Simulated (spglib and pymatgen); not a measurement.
**KGeCl3 in R3c**

Space group R3c, hexagonal axes (No. 161); a = b = 7.723 Å, c = 18.211 Å, α = β = 90.00°, γ = 120.00°

| atom | site | symmetry | x | y | z |
|---|---|---|---|---|---|
| K | 6a | 3. | 0.0000 | 0.0000 | 0.2771 |
| Ge | 6a | 3. | 0.0000 | 0.0000 | 0.4911 |
| Cl | 18b | 1 | 0.0999 | 0.3892 | 0.0868 |

Question: List all atoms of the conventional cell.

Answer: 30 atoms, in fractional coordinates:

```
atom       x       y       z
----  ------  ------  ------
K     0.0000  0.0000  0.2771
K     0.0000  0.0000  0.7771
K     0.3333  0.6667  0.4438
K     0.3333  0.6667  0.9438
K     0.6667  0.3333  0.1104
K     0.6667  0.3333  0.6104
Ge    0.0000  0.0000  0.4911
Ge    0.0000  0.0000  0.9911
Ge    0.3333  0.6667  0.1578
Ge    0.3333  0.6667  0.6578
Ge    0.6667  0.3333  0.3244
Ge    0.6667  0.3333  0.8244
Cl    0.0999  0.3892  0.0868
Cl    0.0999  0.7107  0.5868
Cl    0.2775  0.0440  0.4201
Cl    0.2775  0.2334  0.9201
Cl    0.2893  0.3892  0.5868
Cl    0.2893  0.9001  0.0868
Cl    0.4332  0.0559  0.7535
Cl    0.4332  0.3774  0.2535
Cl    0.6108  0.7107  0.0868
Cl    0.6108  0.9001  0.5868
Cl    0.6226  0.0559  0.2535
Cl    0.6226  0.5668  0.7535
Cl    0.7666  0.0440  0.9201
Cl    0.7666  0.7225  0.4201
Cl    0.9441  0.3774  0.7535
Cl    0.9441  0.5668  0.2535
Cl    0.9560  0.2334  0.4201
Cl    0.9560  0.7225  0.9201
```

Coordinates from mp-998613 of the Materials Project (computed, not measured). (spglib and pymatgen; tolerance 0.01 Å.)
